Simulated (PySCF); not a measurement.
Gas-phase reaction: 4 Cl + C₂H₂ (acetylene) = 2 CHCl₂

Computed with PySCF and rigid-rotor harmonic-oscillator thermochemistry at 1 bar. † marks an energy on the PBE0/def2-TZVP geometry and frequencies; other levels use their own. MP2 freezes the core. 6-31G* has spherical d functions here. Open shells (unrestricted): Cl (multiplicity 2, electronic degeneracy 6), CHCl₂ (multiplicity 2); the rest are closed-shell singlets. Spin-orbit splitting is ignored; it lowers the true energy and changes the entropy of Cl. CHCl₂: computed as isolated molecules; such fragments, hydroxides, amides, oligomers or adducts are transient or little studied in the gas. MP2 isn't extrapolated to the basis-set limit; its ΔH°(298 K) is -452.7 kJ in def2-SVP and -543.6 kJ in def2-TZVPP. The harmonic model lacks anharmonicity and excited electronic states, which grow with temperature; levels with a mode under 35 cm⁻¹ are left out.

ΔH° and ΔS° at 298 K: HF/6-31G* -274 kJ, -313 J/K; HF/def2-TZVP† -290 kJ, -310 J/K; M06-2X/def2-TZVP† -557 kJ, -310 J/K; MP2/def2-SVP† -453 kJ, -310 J/K; MP2/def2-TZVPP† -544 kJ, -310 J/K.

**Question.** With the heat capacities included, give log10 K (1 bar) at 600, 800, 1200, 1800, 2500 K from HF/6-31G*, HF/def2-TZVP†, M06-2X/def2-TZVP†, MP2/def2-SVP†, MP2/def2-TZVPP†.

**Answer.** 
```
T (K)  HF/6-31G*  HF/def2-TZVP†  M06-2X/def2-TZVP†  MP2/def2-SVP†  MP2/def2-TZVPP†
-----  ---------  -------------  -----------------  -------------  ---------------
600          7.4            8.9               32.1           23.0             31.0
800          1.3            2.5               19.9           13.1             19.0
1200        -4.9           -4.0                7.6            3.1              7.0
1800        -9.0           -8.3               -0.6           -3.6             -1.0
2500       -11.3          -10.8               -5.2           -7.4             -5.5
```
